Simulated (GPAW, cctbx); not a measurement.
# HgPt3: deformation density and structure factors from DFT

Aim: compute the bonding part of the density of HgPt3, find which reflections carry it, and see how it biases an ordinary refinement.

The structure was built from the Cu3Au structure type, with a starting volume within about 10 % of a database entry's, and then relaxed; it need not be the stable form. All numbers below are calculated.

**1. Find the equilibrium geometry**

The density hangs on the geometry, so cell and atoms are relaxed first, with the symmetry held. The cutoff is set higher than for the density because stress converges slowly with plane waves.

Settings: GPAW 26.7.0, PBE, 570 eV, 5×5×5 k-points, Fermi–Dirac width 0.1 eV, BFGS to 0.03 eV/Å.

```text
cell
1.0
     4.036228786    0.000000000    0.000000000
     0.000000000    4.036228786    0.000000000
     0.000000000    0.000000000    4.036228786
Hg Pt
1 3
Direct
0.000000000 0.000000000 0.000000000
0.000000000 0.500000000 0.500000000
0.500000000 0.000000000 0.500000000
0.500000000 0.500000000 0.000000000
```

```console
$ OMP_NUM_THREADS=1 mpirun -n 4 gpaw python run.py > gpaw.log
```

```text
BFGS:    0      -20.127714        0.437283
BFGS:    1      -20.135075        0.338552
BFGS:    2      -20.146399        0.009038
cell  4.0642 4.0642 4.0642  90.00 90.00 90.00
volume 67.134 A^3, largest force 0.000 eV/A, largest stress 0.09 GPa
```

After 2 steps the volume has changed by +2.1 % and the energy by -0.019 eV; the largest stress left is 0.09 GPa. It took 34 s on 4 cores of Arm Neoverse N1 (shared host), peak memory 0.76 GiB.

Relaxed structure: Pm-3m (no. 221), a = 4.0642 Å, b = 4.0642 Å, c = 4.0642 Å, α = 90.00°, β = 90.00°, γ = 90.00°.

| atom | mult. | x | y | z |
| --- | --- | --- | --- | --- |
| Hg1 | 1 | 0 | 0 | 0 |
| Pt1 | 3 | 0 | 1/2 | 1/2 |

**2. The all-electron density**

X-rays see the whole electron density, so the PAW density is rebuilt with its core regions. Subtracting spherical free atoms from the same code cancels the cores and leaves the deformation density Δρ, the part due to bonding.

Settings: PBE, 450 eV, 6×6×6 k-points, Fermi–Dirac width 0.1 eV; primitive cell of 4 atoms.

```console
$ OMP_NUM_THREADS=1 mpirun -n 4 gpaw python run.py > gpaw.log
```

```text
|iter:   1|       0s |  -20.889677 | +0.20 |       |
|iter:   2|       1s |  -20.732621 | -2.06 | -1.31 |
|iter:   3|       2s |  -20.118633 | -1.47 | -1.35 |
...
|iter:   9|       7s |  -20.006969c| -5.90 | -4.42c|
|iter:  10|       7s |  -20.006972c| -6.37 | -4.86c|
|iter:  11|       8s |  -20.006972c| -7.46c| -5.34c|
```

```text
grid (40, 40, 40)  electrons 314.000  moved by bonding 1.007 e
deformation density beyond 0.5 A of the nuclei: max 0.203, min -0.210 e/A^3
atom        x       y       z   Voronoi charge  moment
Hg1    0.0000  0.0000  0.0000      0.216       0.00
Pt2    0.0000  0.5000  0.5000     -0.072       0.00
Pt3    0.5000  0.0000  0.5000     -0.072       0.00
Pt4    0.5000  0.5000  0.0000     -0.072       0.00
mean inner potential of superposed free atoms 30.925 V
total magnetic moment 0.000 muB
```

Deformation density in a plane through the shortest contact of the Hg atom at the origin, in 0.01 e/Å³ (clipped at ±99); x from -1.6 to 4.5 Å, y from 2.4 down to -2.4 Å:

```text
  0   2   1   2   3   2   1   2   0  -7   0   1   1  -6  -1   2
  1   2   1   1   2   1   1   2   0  -3  -6  -6  -6  -4   0   2
  1   1   2   2   3   2   2   1   1   1   0   0   0   1   1   1
  1   1   0  -1  -1  -1   0   1   1   2   2   2   2   2   1   1
  2   0  -5  -6  -5  -6  -4   0   2   0   1   3   2   0   2   1
  2  -1  -6   3   .   2  -6   0   2   1   2   .   3   2   2   0
  3  -1  -5   .   .   .  -5  -1   2   3   .   .   .   3   2   0
  2  -1  -6   3   .   2  -6   0   2   1   2   .   3   2   2   0
  2   0  -5  -6  -5  -6  -4   0   2   0   1   3   2   0   2   1
  1   1   0  -1  -1  -1   0   1   1   2   2   2   2   2   1   1
  1   1   2   2   3   2   2   1   1   1   0   0   0   1   1   1
  1   2   1   1   2   1   1   2   0  -3  -6  -6  -6  -4   0   2
  0   2   1   2   3   2   1   2   0  -7   0   1   1  -6  -1   2
```

Atoms in or within 0.15 Å of the plane: Hg (0.0, 0.0), Pt (2.9, 0.0) Å. Dots mark points within about 0.45 Å of a nucleus; large values next to them are atomic features.

Pt gains most (-0.07 e) and Hg loses most (+0.22 e), as electronegativity suggests. Along the shortest contact from the Hg atom at the map's origin, Hg–Pt at 2.87 Å, Δρ is +0.02 e/Å³ at the midpoint and highest, +0.03, 2.14 Å from Hg (points within 0.5 Å of a nucleus left out): little piles up between the atoms. At the midpoints of other shortest contacts it is +0.05 (Pt–Pt, 2.87 Å) e/Å³. Point values carry grid noise of about 0.01 e/Å³. The run needed 11 iterations, 17 s.

**3. Structure factors**

The Fourier components of Δρ, added to those of the free atoms, give the static X-ray structure factors; the Mott–Bethe relation turns them into the Fourier components V of the potential that fast electrons feel.

```text
static structure factors of the conventional cell: F in electrons, V (Mott-Bethe) in volts
   h  k  l      d  |F| table  |F| free   |F| DFT   change   |V| free  |V| DFT  change %
   0  1  0  4.0642     1.901     1.943     1.819   -0.124     0.064    0.204    217.5
   0  1  1  2.8738     1.816     1.851     1.833   -0.018     0.084    0.094     12.0
   1  1  1  2.3465   262.657   262.520   262.015   -0.505    19.353   19.543      1.0
   0  2  0  2.0321   252.225   252.027   251.629   -0.399    17.473   17.585      0.6
   0  2  1  1.8176     1.636     1.634     1.706    0.072     0.082    0.066    -19.7
   1  2  1  1.6592     1.591     1.582     1.715    0.133     0.079    0.054    -31.8
   0  2  2  1.4369   222.576   222.305   222.350    0.045    12.927   12.920     -0.0
   1  2  2  1.3547     1.477     1.462     1.531    0.069     0.067    0.059    -12.8
   0  3  0  1.3547     1.477     1.462     1.571    0.109     0.067    0.054    -20.2
   0  3  1  1.2852     1.445     1.431     1.420   -0.012     0.064    0.065      2.0
   1  3  1  1.2254   207.078   206.975   207.122    0.147    10.973   10.958     -0.1
   2  2  2  1.1732   202.702   202.655   202.717    0.063    10.464   10.459     -0.1
   0  3  2  1.1272     1.361     1.359     1.367    0.008     0.056    0.055     -1.2
   1  3  2  1.0862     1.338     1.340     1.311   -0.029     0.053    0.056      4.3
```

The largest X-ray change is -0.51 e on 111, 0.2 % of |F|. For electrons V goes as (Z − F)/g², so a change of F counts against Z − F, which is small at low angle and wherever the atoms' terms cancel: |V| of 111 moves by +1.0 % (19.35 to 19.54 V) against -0.2 % in |F|. The tabulated Hartree–Fock atoms differ from the free DFT atoms by up to 0.27 e, so the choice of reference atom matters too.

**4. How cheap can the run be?**

Cutoff and k-mesh: one is changed at a time, to find what the result needs.

| run | ΔF 111 (e) | ΔF 020 (e) | ΔF 131 (e) | q(Pt) (e) | moved (e) | time |
| --- | --- | --- | --- | --- | --- | --- |
| 450 eV 6×6×6 | -0.505 | -0.399 | +0.147 | -0.072 | 1.007 | 17 s |
| 250 eV 6×6×6 | -0.564 | -0.451 | +0.202 | -0.066 | 1.104 | 12 s |
| 350 eV 6×6×6 | -0.514 | -0.408 | +0.149 | -0.071 | 0.989 | 17 s |
| 750 eV 6×6×6 | -0.507 | -0.399 | +0.146 | -0.072 | 1.022 | 39 s |
| 450 eV 2×2×2 | -0.611 | -0.367 | +0.181 | -0.066 | 1.218 | 11 s |
| 450 eV 3×3×3 | -0.474 | -0.382 | +0.136 | -0.077 | 0.953 | 11 s |

Within 0.01 e of the base on all three: 350 eV 6×6×6 and 750 eV 6×6×6. The largest error, 0.106 e, comes with 450 eV 2×2×2. The moved charge is off by up to 21 % among these runs. Times are from shared hosts.

**5. Refining ordinary atoms against data with bonding**

Routine crystallography fits spherical atoms. To see the bias, intensities are simulated from tabulated atoms plus the DFT change ΔF, so that bonding alone can misfit (2300 reflections of the full sphere, merged to the counts below, to 0.5 Å, 1 % proportional noise plus counting noise, assumed isotropic U as listed, Δρ smeared by the mean U) and refined with cctbx over different ranges.

| range | data | R1 | GooF | U Hg1 (true 0.0061) | U Pt1 (true 0.0062) | largest shift (Å) | Δρ max, min (e/Å³) |
| --- | --- | --- | --- | --- | --- | --- | --- |
| all data | 85 | 0.0034 | 0.97 | 0.0061 | 0.0062 | 0.0000 | 0.51, -0.33 |
| low resolution, d > 0.84 | 23 | 0.0025 | 0.99 | 0.0061 | 0.0062 | 0.0000 | 0.20, -0.16 |
| high order, d < 0.75 | 53 | 0.0042 | 0.93 | 0.0061 | 0.0062 | 0.0000 | 0.40, -0.30 |
| occupancies free, d > 0.7 | 36 | 0.0027 | 0.95 | 0.0062 | 0.0062 | 0.0000 | 0.26, -0.20 |

With all data GooF is 0.97, so at this noise the bonding hardly shows; the top residual peak lies 2.03 Å from Pt and 2.03 Å from Pt. No U is off by more than 3 s.u. at low resolution. Symmetry fixes every coordinate, so the shifts are zero by construction. With Hg1 held at 1 and the scale free, the other occupancies refine to Pt1 0.999(0.001), within three s.u. of full.

**6. Answer**

Bonding moves 1.01 e in the primitive cell of HgPt3 and changes the structure factors of the conventional cell in the table above by at most 0.51 e (111, 0.2 %). The shortest bond, Hg–Pt, has Δρ = +0.02 e/Å³ at its midpoint. Within 0.01 e of the base on all three: 350 eV 6×6×6 and 750 eV 6×6×6. The largest error, 0.106 e, comes with 450 eV 2×2×2. The moved charge is off by up to 21 % among these runs. With all data GooF is 0.97, so at this noise the bonding hardly shows. Limits: static density, frozen cores, no spin–orbit coupling.

[Outputs are excerpts: Python notices, other lines and further rows are left out; steps that failed or that the build refused (PBEsol, TPSS) are not shown.]

[Logs are printed without paths, hosts, clocks, repeated set-up lines and the standing remarks that a program may print on its own settings, such as how far it seeks lower states.]
